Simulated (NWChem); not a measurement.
Species: C$_{4}$H$_{11}$NSi; SMILES C[C@H]1C[SiH2][C@@H]1N

```xyz
17

C      0.4029    -2.2536    -0.1099
C      0.3265    -0.8002     0.3439
C      1.5797     0.1029     0.1313
Si     0.3869     1.5878     0.0153
C     -0.7606     0.0678    -0.3739
N     -2.1238    -0.2026     0.0397
H      1.1332    -2.8377     0.4874
H     -0.5928    -2.7326    -0.0118
H      0.7091    -2.3139    -1.1760
H      0.0746    -0.7789     1.4307
H      2.3629     0.0449     0.9104
H      2.0476    -0.1001    -0.8560
H      0.6431     2.7127    -0.9603
H      0.0782     2.1873     1.3660
H     -0.6759    -0.1357    -1.4662
H     -2.7966     0.2388    -0.5978
H     -2.3038     0.2009     0.9681
```
Atoms are numbered in this order, from 1.

All runs: NWChem. Geometry: optimised at PBE-D3(BJ)/def2-SVP. No frequency run checked for a minimum. Level: PBE0/def2-SVP with SMD (1 M gas to 1 M solution), gas-phase geometry. Reactions with the solvent are ignored.

| solvent | dielectric constant | solvation free energy (kcal/mol) | cavity-dispersion-structure term (kcal/mol) | dipole in solution (D) |
|---|---|---|---|---|
| water | 78.4 | -0.8 | 3.8 | 0.97 |
| cyclohexane | 2.02 | -2.7 | -0.5 | 0.85 |
| n-hexane | 1.88 | -3.1 | -1.1 | 0.84 |
| 1,4-dioxane | 2.21 | -1.8 | 0.6 | 0.86 |
| chlorobenzene | 5.70 | -4.2 | -0.5 | 0.93 |
